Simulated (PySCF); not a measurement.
SnHF2Br, SMILES [F][SnH]([F])[Br]. Geometry optimised at B3LYP-D3(BJ)/def2-SVP. The structure was generated by enumeration; whether it is a known compound was not checked. The def2 effective core potentials stand for the cores of Sn; spin–orbit coupling is left out.

Computed equilibrium geometry at B3LYP-D3(BJ)/def2-SVP (PySCF confirms it by a frequency run) as bond lengths and angles, and its point group:
point group Cs.
Atoms: Sn1 F2 F3 Br4 H5. Bonds (Å): Sn1–F2 1.931, Sn1–F3 1.931, Sn1–Br4 2.474, Sn1–H5 1.703. Angles (°): F2–Sn1–F3 103.6, F2–Sn1–Br4 107.8, F2–Sn1–H5 110.2, F3–Sn1–Br4 107.8, F3–Sn1–H5 110.2, Br4–Sn1–H5 116.5.
Charge 0, spin multiplicity 1.
